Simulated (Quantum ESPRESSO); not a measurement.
```
CELL_PARAMETERS angstrom
      3.82221     0.00000     0.00000
      0.00000     3.82221     0.00000
      0.00000     0.00000    16.42100
ATOMIC_POSITIONS crystal
  Ti 0.00391 0.00030 0.69723
  Ti 0.49080 0.49965 0.43368
  Al 0.50232 0.49973 0.69530
  Al 0.99828 0.49348 0.30391
  Al 0.50931 0.99625 0.30384
  Al 0.00352 0.00731 0.43533
  Al 0.49746 0.00696 0.56483
  Al 0.99441 0.49633 0.56588
```

Method of the run: PBE, PseudoDojo standard norm-conserving (PBE) pseudopotentials (plane waves; Quantum ESPRESSO 7.5).

The set-up and first iterations of a Quantum ESPRESSO log for the (001) slab of TiAl3 (cut from a parent of space group no. 139; 8 atoms in the cell):

```
     Presently no symmetry can be used with electric field
     G-vector sticks info
     --------------------
     sticks:   dense  smooth     PW     G-vecs:    dense   smooth      PW
     Sum        1413    1413    385               171251   171251   24967

     bravais-lattice index     =            0
     lattice parameter (alat)  =       7.2229  a.u.
     unit-cell volume          =    1618.9196 (a.u.)^3
     number of atoms/cell      =            8
     number of atomic types    =            2
     number of electrons       =        42.00
     number of Kohn-Sham states=           21
     kinetic-energy cutoff     =      85.0000  Ry
     charge density cutoff     =     340.0000  Ry
     scf convergence threshold =      1.0E-10
     mixing beta               =       0.3000
     number of iterations used =            8  local-TF  mixing
     Exchange-correlation= PBE
                           (   1   4   3   4   0   0   0)

   [... lines left out ...]
         2        Ti     tau(   2) = (   0.4907990   0.4996470   1.8631827  )
         3        Al     tau(   3) = (   0.5023230   0.4997310   2.9871346  )
         4        Al     tau(   4) = (  -0.0017190   0.4934790   1.3056770  )
         5        Al     tau(   5) = (   0.5093070  -0.0037480   1.3053763  )
         6        Al     tau(   6) = (   0.0035160   0.0073120   1.8702457  )
         7        Al     tau(   7) = (   0.4974570   0.0069560   2.4266344  )
         8        Al     tau(   8) = (  -0.0055940   0.4963300   2.4311411  )

     number of k points=    13  Marzari-Vanderbilt smearing, width (Ry)=  0.0200
                       cart. coord. in units 2pi/alat
        k(    1) = (   0.0000000   0.0000000   0.0000000), wk =   0.0800000
        k(    2) = (   0.0000000   0.2000000   0.0000000), wk =   0.1600000
        k(    3) = (   0.0000000   0.4000000   0.0000000), wk =   0.1600000
   [... 10 lines left out ...]

     Dense  grid:   171251 G-vectors     FFT dimensions: (  45,  45, 192)

     Initial potential from superposition of free atoms

     starting charge      41.9821, renormalised to      42.0000

     Adding external electric field

     Computed dipole along edir(3) :
        Dipole               -0.0175 Ry au,         -0.0446 Debye
        Dipole field         -0.0001 Ry au,

        Potential amp.        0.0080 Ry
        Total length         29.4796 bohr
     Self-consistent Calculation

     iteration #  1     ecut=    85.00 Ry     beta= 0.30

     Adding external electric field

     Computed dipole along edir(3) :
        Dipole               -0.0035 Ry au,         -0.0089 Debye
        Dipole field         -0.0000 Ry au,

        Potential amp.        0.0016 Ry
        Total length         29.4796 bohr

     total energy              =    -265.24036783 Ry
     estimated scf accuracy    <       1.77228129 Ry

     iteration #  2     ecut=    85.00 Ry     beta= 0.30

     Adding external electric field

     Computed dipole along edir(3) :
        Dipole                0.0473 Ry au,          0.1202 Debye
        Dipole field          0.0004 Ry au,

        Potential amp.       -0.0216 Ry
        Total length         29.4796 bohr

     total energy              =    -264.99403502 Ry
     estimated scf accuracy    <       1.37490430 Ry

     iteration #  3     ecut=    85.00 Ry     beta= 0.30

     Adding external electric field

     Computed dipole along edir(3) :
        Dipole                0.0238 Ry au,          0.0604 Debye
        Dipole field          0.0002 Ry au,

        Potential amp.       -0.0109 Ry
        Total length         29.4796 bohr

     total energy              =    -265.10871102 Ry
     estimated scf accuracy    <       0.90409860 Ry
```

Problem. How does the run end?

Solution. The run ended unconverged after 100 iterations. It gives no final result for the task that was set. Warnings to mind: c_bands:  1 eigenvalues not converged; c_bands:  2 eigenvalues not converged; c_bands:  3 eigenvalues not converged. The log goes on:

```
   [... 95 blocks of this kind left out ...]

     iteration # 99     ecut=    85.00 Ry     beta= 0.30

     Adding external electric field

     Computed dipole along edir(3) :
   [... lines left out ...]
     c_bands:  1 eigenvalues not converged
     c_bands:  1 eigenvalues not converged
     c_bands:  1 eigenvalues not converged
     c_bands:  1 eigenvalues not converged
     c_bands:  1 eigenvalues not converged
     c_bands:  1 eigenvalues not converged
     c_bands:  1 eigenvalues not converged
     c_bands:  1 eigenvalues not converged

     Adding external electric field

     Computed dipole along edir(3) :
        Dipole               -0.0032 Ry au,         -0.0081 Debye
        Dipole field         -0.0000 Ry au,

        Potential amp.        0.0015 Ry
        Total length         29.4796 bohr

     total energy              =    -265.20456202 Ry
     estimated scf accuracy    <       0.00112346 Ry
     End of self-consistent calculation

     convergence NOT achieved after 100 iterations: stopping

   JOB DONE.
```

The starting cell comes from a database of computed structures (which also holds hypothetical and non-ambient phases and stackings), without a prior relaxation at this level. The slab is cut from that crystal, and its faces are unrelaxed. Its atoms were displaced at random.

The run was DFT, PBE, plane waves, PseudoDojo standard norm-conserving (PBE) pseudopotentials. Main settings of its input:

ecutwfc: 85 Ry
occupations: smearing
smearing: cold
degauss: 0.019992 Ry
mixing_mode: local-TF
potentials: {Ti: Ti.upf, Al: Al.upf}
K_POINTS: automatic 5 5 1 0 0 0
tefield: true
dipfield: true
nbnd: 21
edir: 3
emaxpos: 0.971
